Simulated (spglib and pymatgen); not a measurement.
Space group P4/m (No. 83); a = b = 10.3371 Å, c = 4.2976 Å, α = β = γ = 90.00°

| atom | site | symmetry | x | y | z |
|---|---|---|---|---|---|
| Yb | 4k | m.. | 0.3246 | 0.3255 | 0.5000 |
| Yb | 2f | 2/m.. | 0.0000 | 0.5000 | 0.5000 |
| Yb | 1a | 4/m.. | 0.0000 | 0.0000 | 0.0000 |
| In | 1c | 4/m.. | 0.5000 | 0.5000 | 0.0000 |
| Co | 4j | m.. | 0.2785 | 0.1161 | 0.0000 |
| Ge | 4k | m.. | 0.1930 | 0.0674 | 0.5000 |
| Ge | 4j | m.. | 0.4866 | 0.2113 | 0.0000 |
| Ge | 4j | m.. | 0.1133 | 0.2850 | 0.0000 |

**Question.** List all atoms of the conventional cell.

**Answer.** 24 atoms, in fractional coordinates:

```csv
atom,x,y,z
Yb,0.3246,0.3255,0.5000
Yb,0.3255,0.6754,0.5000
Yb,0.6745,0.3246,0.5000
Yb,0.6754,0.6745,0.5000
Yb,0.0000,0.5000,0.5000
Yb,0.5000,0.0000,0.5000
Yb,0.0000,0.0000,0.0000
In,0.5000,0.5000,0.0000
Co,0.1161,0.7215,0.0000
Co,0.2785,0.1161,0.0000
Co,0.7215,0.8839,0.0000
Co,0.8839,0.2785,0.0000
Ge,0.0674,0.8070,0.5000
Ge,0.1930,0.0674,0.5000
Ge,0.8070,0.9326,0.5000
Ge,0.9326,0.1930,0.5000
Ge,0.2113,0.5134,0.0000
Ge,0.4866,0.2113,0.0000
Ge,0.5134,0.7887,0.0000
Ge,0.7887,0.4866,0.0000
Ge,0.1133,0.2850,0.0000
Ge,0.2850,0.8867,0.0000
Ge,0.7150,0.1133,0.0000
Ge,0.8867,0.7150,0.0000
```

Coordinates from mp-641845 of the Materials Project (computed, not measured). Analysis: spglib and pymatgen, 0.01 Å.
